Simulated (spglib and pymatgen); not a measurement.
Space group P-62m (No. 189); a = b = 7.2738 Å, c = 3.5973 Å, α = β = 90.00°, γ = 120.00°

```tsv
atom	site	symmetry	x	y	z
Hf	3g	m2m	0.3962	0.3962	0.5000
Sn	3f	m2m	0.0000	0.2691	0.0000
Rh	2c	-6..	0.3333	0.6667	0.0000
Rh	1b	-62m	0.0000	0.0000	0.5000
```

The cell is strained by -3 % along [111]; perpendicular directions and fractional coordinates are kept.

Question: What space group results, and how do the sites split?

Answer: Monoclinic, point group m (order 2, from 12), Pearson symbol mS18. (No energy is implied.) Sites in one of the equivalent settings:

Space group Cm (No. 8); a = 7.099 Å, b = 12.599 Å, c = 3.576 Å, α = γ = 90.00°, β = 91.39°

```
atom  site  symmetry       x       y       z
----  ----  --------  ------  ------  ------
Hf      2a         m  0.1038  0.5000  0.5000
Hf      4b         1  0.1981  0.1981  0.5000
Sn      2a         m  0.2691  0.0000  0.0000
Sn      4b         1  0.3655  0.3655  0.0000
Rh      4b         1  0.0000  0.3333  0.0000
Rh      2a         m  0.5000  0.5000  0.5000
```

Structure: Materials Project mp-1080518, relaxed with DFT. Analysis: spglib and pymatgen, 0.01 Å.
